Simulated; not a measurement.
# Y2NOF MXene monolayer in a perpendicular field

What dipole does a perpendicular field induce in the Y2NOF MXene monolayer, and does the gap follow? A positive field points along +c.

Calculated with an electronic-structure code; plane-wave DFT, PBE-D3(BJ), built-in PAW.

### 1. The starting structure

The cell holds 5 atoms: 1 F, 2 Y, 1 N and 1 O. Its edges and angles: a = 3.406 Å, b = 3.406 Å, c = 41.364 Å, α = 90.0°, β = 90.0°, γ = 120.0°. Vacuum lies along c.

### 2. Relaxation

The starting cell is a guess, so the in-plane lattice and the atoms are relaxed first, with the slab cut off from its images along the normal.

File input.yaml:

```yaml
crystal:
  lattice:
    - [3.40626, 0.0, 0.0]
    - [-1.70313, 2.9499076919, 0.0]
    - [0.0, 0.0, 41.3643051497]
  atoms:
    - { symbol: F, position: [0.3333333333, 0.6666666667, 0.4375753427] }
    - { symbol: "Y", position: [0.6666666667, 0.3333333333, 0.4654648697] }
    - { symbol: "N", position: [0.0, 0.0, 0.4979571222] }
    - { symbol: "Y", position: [0.3333333333, 0.6666666667, 0.5304493747] }
    - { symbol: O, position: [0.6666666667, 0.3333333333, 0.5624246573] }
  periodic: [true, true, false]
kpoints:
  mp_grid: { grid: [12, 12, 1] }
hamiltonian:
  xc: pbe
  dispersion: d3bj
scf:
  occupations: { method: fermi_dirac, width: 0.05 }
  convergence: { dr2_threshold: 1.0e-09 }
relax:
  f_tol: 0.004
  max_steps: 90
  cell: {}
output:
  write_potential: true
  write_density: true
  volumetric_format: npy
```

Started as:

```console
dft run input.yaml --threads 2 --pin off --max-ram 3072MiB --backend cpu --events-out ev --progress --plain --runs-dir out
```

Numbers of over 12 decimals in the logs are rounded to 6 here.

The log of the run:

```text
Warning: relax.cell: scf.convergence.dr2_threshold = 1e-9 eV is looser than the 2.17432757822e-10 eV advised for a relaxation that steers and ends on the stress (1e-10 eV for each atom of the cell: 5, times the square of relax.cell.stress_2d_tol = 0.05 N/m over 15.2 Å (the atoms' height at the walk's start and 5 Å past either face), 3.297e-2 GPa, over a crystal's default 0.05). What an SCF threshold leaves in a stress goes as its square root, and in the free energy as the threshold itself, and one threshold admits the most on a small cell: [figures from the program's tests cut] Set scf.convergence.dr2_threshold to 2.17432757822e-10 eV or tighter. [rest of the remark cut]
Engine: dft, x86_64-unknown-linux-gnu
Pseudopotentials: kind: paw
Pseudopotential: F, paw, valence charge 7, recommended cutoff 420 eV (normal), F.paw
Pseudopotential: Y, paw, valence charge 11, recommended cutoff 420 eV (normal), Y.paw
Pseudopotential: N, paw, valence charge 5, recommended cutoff 420 eV (normal), N.paw
Pseudopotential: O, paw, valence charge 6, recommended cutoff 420 eV (normal), O.paw
Functional definition: PBE
  parameter kappa = 0.804
  parameter beta = 0.066725
  exchange = pbe_x(kappa = kappa, mu = beta*pi^2/3)
  correlation = pbe_c(beta = beta)
Crystal: 5 atoms, lattice volume = 415.635 Å³
Basis set: ecut = 420 eV, 8155 PW (Γ), exchange–correlation on 48×48×576 points (8 copies of the dense FFT grid, shifted against one another)
Bands: 25, of which v1, the nominal top of the filled ones, is band 20 counted from 1 (19 counted from 0)
Symmetry: 6 space group operations
Space group: P3m1 (ITA 156), of the structure as read, at distance tolerance 7.5e-5 Å
k-points: 19 of 144 (time reversal used)
Non-local potential: F, projectors of the file, l = 0: 2, l = 1: 2, l = 2: 1
Non-local potential: Y, projectors of the file, l = 0: 3, l = 1: 2, l = 2: 2, l = 3: 1
Non-local potential: N, projectors of the file, l = 0: 2, l = 1: 2, l = 2: 1
Non-local potential: O, projectors of the file, l = 0: 2, l = 1: 2, l = 2: 1
PAW form: soft (Blöchl's): semilocal exchange-correlation on the pseudo side does not see the compensation charge
PAW one-centre angular grid: F, 110 points (default); XC on 64 Gauss nodes
PAW one-centre angular grid: Y, 590 points (default); XC on 64 Gauss nodes
PAW one-centre angular grid: N, 110 points (default); XC on 64 Gauss nodes
PAW one-centre angular grid: O, 110 points (default); XC on 64 Gauss nodes
Initial density: superposition of atomic densities (neutral atoms: chi_scale 0, normalization atom), corrected by the library's trained network
Initial wavefunctions: pseudopotential atomic-orbital guess
Functional: x = pbe(κ = 0.804, μ = 0.219515), c = pbe(β = 0.066725)
SCF iter   1: F=—  HF=-9464.907741 eV  |F-HF|=—  |Δ(HF+E_count)|=         —  Δρ=7.19e-3  dr2=1.54e0  ethr=1.77e-3  ⟨swp⟩=12.7  Hψ=3785  notcnv=0
preconditioner: auto → Resta (q_TF=auto, 1.847 Å⁻¹)  ε∞=1.5  [insulator: Δε(μ)=1.253 eV  Ē_g=14.730 eV  σ=0.050 eV  W_gap=1.00  n_scr=24 (ndim 8)  ℏωp=10.6 eV  f_vac=0.805  D(μ)=0.00/eV (n_scr^D=0)  ε∞_Penn≈1.5  vacuum switching on, ρ_ref=1.6e-2 e/Å³]
SCF iter   2: F=—  HF=-9470.721625 eV  |F-HF|=—  |Δ(HF+E_count)|=    5.81e0  Δρ=1.12e-1  dr2=5.44e2  ethr=1.77e-3  ⟨swp⟩=4.4  Hψ=1187  notcnv=0  defer=10  recentre
preconditioner: auto → LDOS  [metal: Δε(μ)=0.022 eV  Ē_g=11.273 eV  σ=0.050 eV  W_gap=0.11  n_scr=24 (ndim 8)  ℏωp=9.6 eV  f_vac=0.806  D(μ)=5.52/eV (n_scr^D=20)  β→1.0]
SCF iter   3: F=—  HF=-9464.881050 eV  |F-HF|=—  |Δ(HF+E_count)|=    5.84e0  Δρ=6.34e-3  dr2=1.27e0  ethr=1.77e-3  ⟨swp⟩=3.6  Hψ=1212  notcnv=0
SCF iter   4: F=—  HF=-9464.838556 eV  |F-HF|=—  |Δ(HF+E_count)|=   4.25e-2  Δρ=4.99e-3  dr2=8.76e-1  ethr=1.77e-3  ⟨swp⟩=1.6  Hψ=645  notcnv=0  defer=6
SCF iter   5: F=—  HF=-9464.797904 eV  |F-HF|=—  |Δ(HF+E_count)|=   4.07e-2  Δρ=3.73e-3  dr2=4.68e-1  ethr=1.77e-3  ⟨swp⟩=1.1  Hψ=540  notcnv=0  defer=6
SCF iter   6: F=—  HF=-9464.763462 eV  |F-HF|=—  |Δ(HF+E_count)|=   3.44e-2  Δρ=1.96e-3  dr2=6.97e-2  ethr=1.17e-3  ⟨swp⟩=2.6  Hψ=643  notcnv=0  defer=7
SCF iter   7: F=—  HF=-9464.763483 eV  |F-HF|=—  |Δ(HF+E_count)|=   2.14e-5  Δρ=1.60e-3  dr2=3.27e-2  ethr=1.74e-4  ⟨swp⟩=6.2  Hψ=1266  notcnv=0  defer=5
SCF iter   8: F=—  HF=-9464.766556 eV  |F-HF|=—  |Δ(HF+E_count)|=   3.07e-3  Δρ=1.57e-3  dr2=8.80e-2  ethr=8.17e-5  ⟨swp⟩=4.3  Hψ=784  notcnv=0  defer=1  recentre
SCF iter   9: F=—  HF=-9464.762626 eV  |F-HF|=—  |Δ(HF+E_count)|=   3.93e-3  Δρ=9.94e-4  dr2=4.20e-2  ethr=8.17e-5  ⟨swp⟩=3.8  Hψ=769  notcnv=0  defer=3
SCF iter  10: F=—  HF=-9464.758694 eV  |F-HF|=—  |Δ(HF+E_count)|=   3.93e-3  Δρ=1.89e-4  dr2=9.40e-4  ethr=8.17e-5  ⟨swp⟩=4.2  Hψ=895  notcnv=0  defer=1
SCF iter  11: F=—  HF=-9464.758935 eV  |F-HF|=—  |Δ(HF+E_count)|=   2.41e-4  Δρ=2.01e-4  dr2=1.75e-4  ethr=2.35e-6  ⟨swp⟩=3.0  Hψ=949  notcnv=0
SCF iter  12: F=—  HF=-9464.758893 eV  |F-HF|=—  |Δ(HF+E_count)|=   4.16e-5  Δρ=8.16e-5  dr2=4.33e-5  ethr=4.38e-7  ⟨swp⟩=2.8  Hψ=849  notcnv=0
SCF iter  13: F=—  HF=-9464.758913 eV  |F-HF|=—  |Δ(HF+E_count)|=   1.92e-5  Δρ=1.45e-4  dr2=1.11e-4  ethr=1.08e-7  ⟨swp⟩=3.0  Hψ=1073  notcnv=0
SCF iter  14: F=—  HF=-9464.758878 eV  |F-HF|=—  |Δ(HF+E_count)|=   3.44e-5  Δρ=2.31e-5  dr2=3.13e-6  ethr=1.08e-7  ⟨swp⟩=2.9  Hψ=1005  notcnv=0
SCF iter  15: F=—  HF=-9464.758869 eV  |F-HF|=—  |Δ(HF+E_count)|=   8.84e-6  Δρ=8.70e-6  dr2=3.82e-7  ethr=7.84e-9  ⟨swp⟩=3.1  Hψ=964  notcnv=0
SCF iter  16: F=—  HF=-9464.758869 eV  |F-HF|=—  |Δ(HF+E_count)|=   5.74e-8  Δρ=2.52e-6  dr2=4.21e-8  ethr=9.55e-10  ⟨swp⟩=3.3  Hψ=887  notcnv=0
SCF iter  17: F=—  HF=-9464.758869 eV  |F-HF|=—  |Δ(HF+E_count)|=   3.93e-8  Δρ=7.79e-7  dr2=3.65e-9  ethr=1.05e-10  ⟨swp⟩=3.4  Hψ=1006  notcnv=0
SCF iter  18: F=-9464.758869 eV  HF=-9464.758869 eV  |F-HF|=1.35e-9  |Δ(HF+E_count)|=   6.13e-9  Δρ=2.05e-7  dr2=1.16e-10  ethr=2.50e-12  ⟨swp⟩=9.7  Hψ=4214  notcnv=0
SCF 1 converged in 18 iterations: F = -9464.758869 eV  dr2 = 1.16e-10
  greatest PAW one-centre occupation: 0.993 electrons in one spin orbital (limit 2), on the Y atom at site 3 (counted from 0), in its partial waves of l = 0
relax step   1: F+E_penalty+E_count = -9464.75886946 eV  Δ(F+E_penalty+E_count) = +0.000e0 eV  max|allowed force component| = 7.045e0 eV/Å  Δτ_max = 0.0000 Å  P = +4.231 N/m  Ω = 415.635 Å³  fix = [c, alpha, beta]  reactions: c +0.000 N/m  (18 SCF iters, accepted)
Crystal: 5 atoms, lattice volume = 417.520 Å³
Initial density: handed on by an earlier stage of this run
Initial wavefunctions: those handed on with the density
[...]
[... from here on, the SCF cycles and remarks between the steps are left out ...]
relax step   4: F+E_penalty+E_count = -9466.84256922 eV  Δ(F+E_penalty+E_count) = -4.049e-2 eV  max|allowed force component| = 3.348e-1 eV/Å  Δτ_max = 0.0484 Å  P = +0.495 N/m  Ω = 440.354 Å³  energy of the carried Pulay correction = -1.152e-2 eV  fix = [c, alpha, beta]  reactions: c +0.000 N/m  (11 SCF iters, accepted)
relax step   5: F+E_penalty+E_count = -9466.85094212 eV  Δ(F+E_penalty+E_count) = -8.373e-3 eV  max|allowed force component| = 1.015e-1 eV/Å  Δτ_max = 0.0348 Å  P = +0.048 N/m  Ω = 440.199 Å³  energy of the carried Pulay correction = -1.145e-2 eV  fix = [c, alpha, beta]  reactions: c +0.000 N/m  (10 SCF iters, accepted)
relax step   6: F+E_penalty+E_count = -9466.85191408 eV  Δ(F+E_penalty+E_count) = -9.720e-4 eV  max|allowed force component| = 1.310e-2 eV/Å  Δτ_max = 0.0149 Å  P = +0.029 N/m  Ω = 440.776 Å³  energy of the carried Pulay correction = -1.172e-2 eV  fix = [c, alpha, beta]  reactions: c +0.000 N/m  (10 SCF iters, accepted)
relax step   7: F+E_penalty+E_count = -9466.85185491 eV  Δ(F+E_penalty+E_count) = +5.916e-5 eV  max|allowed force component| = 1.700e-3 eV/Å  Δτ_max = 0.0018 Å  P = +0.002 N/m  Ω = 440.950 Å³  energy of the carried Pulay correction = -1.179e-2 eV  fix = [c, alpha, beta]  reactions: c +0.000 N/m  (8 SCF iters, accepted)
relax step   8: F+E_penalty+E_count = -9466.86969648 eV  Δ(F+E_penalty+E_count) = -1.784e-2 eV  max|allowed force component| = 6.700e-4 eV/Å  Δτ_max = 0.0000 Å  P = +0.348 N/m  Ω = 440.950 Å³  fix = [c, alpha, beta]  reactions: c +0.000 N/m  stress off target by 3.48e-1 N/m on what of the cell is left free  SCF on the basis re-selected at this cell (its energy is not comparable with the rows above)  (8 SCF iters)
relax step   9: F+E_penalty+E_count = -9466.86948951 eV  Δ(F+E_penalty+E_count) = +2.070e-4 eV  max|allowed force component| = 4.739e-3 eV/Å  Δτ_max = 0.0041 Å  P = +0.039 N/m  Ω = 442.201 Å³  energy of the carried Pulay correction = -5.678e-4 eV  fix = [c, alpha, beta]  reactions: c +0.000 N/m  (8 SCF iters, accepted)
relax step  10: F+E_penalty+E_count = -9466.86942717 eV  Δ(F+E_penalty+E_count) = +6.234e-5 eV  max|allowed force component| = 8.519e-4 eV/Å  Δτ_max = 0.0003 Å  P = -0.000 N/m  Ω = 442.348 Å³  energy of the carried Pulay correction = -6.354e-4 eV  fix = [c, alpha, beta]  reactions: c -0.000 N/m  (6 SCF iters, accepted)
iter 1 solved again at ethr=2.33e-7 eV; its pass at ethr=3.10e-3 eV (dr2=9.31e-5 eV) is discarded
SCF iter   1: F=—  HF=-9466.869652 eV  |F-HF|=—  |Δ(HF+E_count)|=         —  Δρ=1.67e-5  dr2=1.18e-7  ethr=2.33e-7  ⟨swp⟩=5.8  Hψ=5328  notcnv=0
preconditioner: auto → Resta (q_TF=auto, 1.828 Å⁻¹)  ε∞=1.4  [insulator: Δε(μ)=3.878 eV  Ē_g=16.012 eV  σ=0.050 eV  W_gap=1.00  n_scr=24 (ndim 8)  ℏωp=10.6 eV  f_vac=0.811  D(μ)=0.00/eV (n_scr^D=0)  ε∞_Penn≈1.4  vacuum switching on, ρ_ref=1.9e-2 e/Å³]
SCF iter   2: F=—  HF=-9466.869953 eV  |F-HF|=—  |Δ(HF+E_count)|=   3.00e-4  Δρ=8.69e-6  dr2=9.76e-8  ethr=2.96e-10  ⟨swp⟩=4.7  Hψ=1632  notcnv=0
SCF iter   3: F=—  HF=-9466.869987 eV  |F-HF|=—  |Δ(HF+E_count)|=   3.45e-5  Δρ=5.35e-6  dr2=8.73e-9  ethr=2.44e-10  ⟨swp⟩=2.1  Hψ=708  notcnv=0
SCF iter   4: F=—  HF=-9466.870031 eV  |F-HF|=—  |Δ(HF+E_count)|=   4.42e-5  Δρ=1.75e-6  dr2=8.80e-9  ethr=2.18e-11  ⟨swp⟩=4.1  Hψ=1147  notcnv=0
SCF iter   5: F=-9466.870038 eV  HF=-9466.870038 eV  |F-HF|=9.51e-7  |Δ(HF+E_count)|=   6.28e-6  Δρ=4.26e-7  dr2=3.30e-10  ethr=2.50e-12  ⟨swp⟩=16.2  Hψ=4658  notcnv=0
SCF 11 converged in 5 iterations: F = -9466.870038 eV  dr2 = 3.30e-10
relax step  11: F+E_penalty+E_count = -9466.87003849 eV  Δ(F+E_penalty+E_count) = -6.113e-4 eV  max|allowed force component| = 9.039e-4 eV/Å  Δτ_max = 0.0000 Å  P = +0.004 N/m  Ω = 442.348 Å³  fix = [c, alpha, beta]  reactions: c +0.000 N/m  stress off target by 4.33e-3 N/m on what of the cell is left free  SCF on the basis re-selected at this cell (its energy is not comparable with the rows above)  (5 SCF iters)
basis re-selected at this cell: Δ(F+E_penalty+E_count) = -6.113e-4 eV, ΔP = +0.005 N/m vs the last step (what re-selecting the basis moved, of the pressure what is left beyond the Pulay correction that the steps carried, after the strain that the cell walked since its last selection, with what the two solves' SCF thresholds leave and, on support functions, any second-order correction that the steps lacked; it is no m [...]
WARN: The output density's exchange-correlation potential varies sharply where the density is thin. Do not read a vacuum level from v_tot or v_xc, or from such a field of the output density. On a cell that repeats whose density bears no net charge and no dipole along the vacuum's axis use v_es (v_loc + v_h of the components); under efield.dipole_correction with no amplitude use v_es + v_field, which holds any externa [...]
SCF converged after 5 iterations
Free energy (F): -9466.870038 eV
Harris-Foulkes:  -9466.870038 eV  (|F-HF|=9.51e-7)
Internal energy: -9466.870038 eV  (E = F + TS)
E sigma→0 (E₀):  -9466.870038 eV
Fermi energy:    -4.229852 eV
--- Per-component energies (eV) ---
  E_band       = -784.703304
  E_kinetic    = 1126.663268
  E_local      = -114248.233388  (includes V_loc(G=0)·N_el)
  E_nonlocal   = 265.831907
  E_hartree    = 56487.184642
  E_xc         = -564.718431
  E_vxc        = -676.622589  (∫ρ·V_xc dr)
  E_paw        = -6136.054868  (= ΣΔE_a)
  E_vpaw       = -226.716974  (= ΣTr[D̂ρ^β])
  E_aug_tail   = 0.004626  (compensation charges beyond the density's cutoff)
  E_ewald      = 53603.258856
  E_disp       = -0.806651  (pairwise vdW)
  E_smearing   = -0.000000  (= −TS)
  E_closure    = -0.000000  (closes the sum)
  Σ components = -9466.870038   (vs F -9466.870038, Δ=0.00e0)
--- Forces (eV/Å), atoms counted from 1 ---
  atom   1  F      0.00000000    -0.00000000    -0.00039813
  atom   2  Y     -0.00000000     0.00000000     0.00090625
  atom   3  N      0.00000000    -0.00000000    -0.00075890
  atom   4  Y     -0.00000000     0.00000000     0.00068326
  atom   5  O      0.00000000    -0.00000000    -0.00042066
  max |Σ_I F_I| component: 1.18e-5 eV/Å
--- 2D stress c σ (N/m, compression-positive) ---
        0.004326       0.000000      -0.000000
        0.000000       0.004326      -0.000000
       -0.000000      -0.000000       0.000000
  P = ½ c Tr σ = 0.0043 N/m
--- Band table (eV; the first three rows and the last of 19) ---
  k-point 0: bands = [... 16 lower, -8.1604, -6.6733, -6.2328, -6.2328, -2.1016 (-2.1016°), -1.2017 (-1.2017°), -1.2017 (-1.2017°), -0.8673, ... 1 higher]
  k-point 1: bands = [... 16 lower, -8.0461, -6.6540, -6.3270, -6.2513, -1.9883 (-1.9883°), -1.2922 (-1.2922°), -1.1177 (-1.1177°), -0.8315, ... 1 higher]
  k-point 2: bands = [... 16 lower, -7.8835, -6.8063, -6.3321, -6.2936, -1.9511 (-1.9511°), -1.2298 (-1.2298°), -0.9792 (-0.9792°), -0.8676, ... 1 higher]
  k-point 18: bands = [... 16 lower, -7.5749, -7.0394, -6.6276, -6.2061, -1.4182, -1.1771, -0.9574, -0.1081, ... 1 higher]
  ° read free of the cell's end (the report's vacuum.weakly_bound_levels)
--- Relaxed structure (9 steps of the walk, 9 accepted, 2 SCFs on fresh bases) ---
  F+E_penalty+E_count = -9466.87003849 eV   max|allowed force component| = 9.039e-4 eV/Å   (the final SCF, on the basis selected at the relaxed cell)
  cell:  # Å, volume = 442.3478 Å³
    - [3.514016, 0, 0]
    - [-1.757008, 3.043227, 0]
    - [0, 0, 41.3643051497]
  atoms:
    - { symbol: F, position: [0.333333, 0.666667, 0.438924] }
    - { symbol: Y, position: [0.666667, 0.333333, 0.468356] }
    - { symbol: N, position: [-2.4958514550404028e-18, 0, 0.495180] }
    - { symbol: Y, position: [0.333333, 0.666667, 0.536946] }
    - { symbol: O, position: [0.666667, 0.333333, 0.554465] }
```

It took 2.7 min on 2 threads of Intel Xeon Platinum 8488C (Sapphire Rapids), shared host; peak memory 0.67 GiB; 5 min of CPU time.

Step by step:

```csv
step,energy less that of the first step (eV),largest force component (eV/Å),volume (Å³)
1,0.0000,7.0449,415.63
2,-1.6782,2.8163,417.52
3,-2.0432,0.5539,427.23
4,-2.0837,0.3348,440.35
5,-2.0921,0.1015,440.20
6,-2.0930,0.0131,440.78
7,-2.0930,0.0017,440.95
8*,-2.1108,0.0007,440.95
9,-2.1106,0.0047,442.20
10,-2.1106,0.0009,442.35
11*,-2.1112,0.0009,442.35
```

Relaxation steps marked * repeat the geometry before them on a plane-wave basis chosen anew for their cell, so energy and pressure can jump there.

The run keeps the 6 symmetry operations that it works with, so distortions that break them were not tested.

```csv
cell as run,before,after,change
a (Å),3.406,3.514,+3.2 %
b (Å),3.406,3.514,+3.2 %
```

The atoms that moved most (Å, along periodic axes as changes of fractional coordinates times the final cell, across vacuum about the mean position):

```csv
atom,dx,dy,dz,length
O5,0.000,0.000,-0.329,0.329
Y4,0.000,0.000,0.269,0.269
Y2,0.000,0.000,0.120,0.120
N3,0.000,0.000,-0.115,0.115
F1,0.000,0.000,0.056,0.056
```

The relaxed structure:

```xyz
5
Lattice="3.5140 0.0000 0.0000 -1.7570 3.0432 0.0000 0.0000 0.0000 41.3643" Properties=species:S:1:pos:R:3
F     0.0000    2.0288   18.1558
Y     1.7570    1.0144   19.3732
N     0.0000    0.0000   20.4828
Y     0.0000    2.0288   22.2104
O     1.7570    1.0144   22.9351
```

Numbers from this step:

```yaml
gap_on_the_k_mesh: 3.878 eV
```

The lattice constant a goes from 3.406 to 3.514 Å.

(Part 1 of 2 ends here.)

[Logs are printed without paths, hosts, clocks, repeated set-up lines and the standing remarks that a program may print on its own settings, such as how far it seeks lower states.]

[Hosts, paths, dates, database ids (printed as entryN), source tags and the programs' standing remarks are cut or masked in the printed files.]

[Maps of the electrostatic potential energy from the program leave out the sawtooth potential of an applied field or a dipole correction, so their vacuum need not be flat; planar profiles and work functions include it.]
